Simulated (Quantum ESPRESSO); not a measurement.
KRb₂ScF₆, space group I4/m (No. 87):

```xyz
10
Lattice="-3.1362 3.1362 4.5533 3.1362 -3.1362 4.5533 3.1362 3.1362 -4.5533" Properties=species:S:1:pos:R:3 pbc="T T T"
K      0.0000     0.0000     4.5533
Rb     0.0000     3.1362     2.2766
Rb     3.1362     0.0000     2.2766
Sc     0.0000     0.0000     0.0000
F      2.1231     1.3927     4.5533
F      1.0131     1.7435     0.0000
F     -1.3927     2.1231     4.5533
F      4.5289     1.0131     0.0000
F      0.0000     0.0000     2.0241
F      0.0000     0.0000     7.0825
```
The cell comes from the Materials Project (a computed structure). It is KRb2ScF6 in I4/m; whether this form has been observed was not checked. Stability against distortions was not tested. The run has no spin polarisation.

```
site  Wyckoff letter  site symmetry
----  --------------  -------------
K                  b            4/m
Rb                 d             -4
Sc                 a            4/m
F1                 h              m
F2                 e              4
```

Cores are frozen. Against all-electron runs on small test molecules, this scheme's |Vzz| missed by −11 % on Sc, −6 to +4 % (−29 % in KF) on F. Rb had no test against all-electron runs.

**Question.** Where does symmetry force the field gradient to vanish or to be axial, and what does PBE PAW (JTH datasets; density from pw.x of a modified build of Quantum ESPRESSO, gradients reconstructed from it by a script) give?

**Answer.** 
| site | by symmetry | Vzz (a.u.) | η_Q |
|---|---|---|---|
| K | axial, η = 0 (an axis of order 3 or more) | under 0.02 | – |
| Rb | axial, η = 0 (an axis of order 3 or more) | -0.404 | 0.00 |
| Sc | axial, η = 0 (an axis of order 3 or more) | 0.038 | 0.00 |
| F1 | η is free | 0.194 | 0.37 |
| F2 | axial, η = 0 (an axis of order 3 or more) | 0.155 | 0.00 |
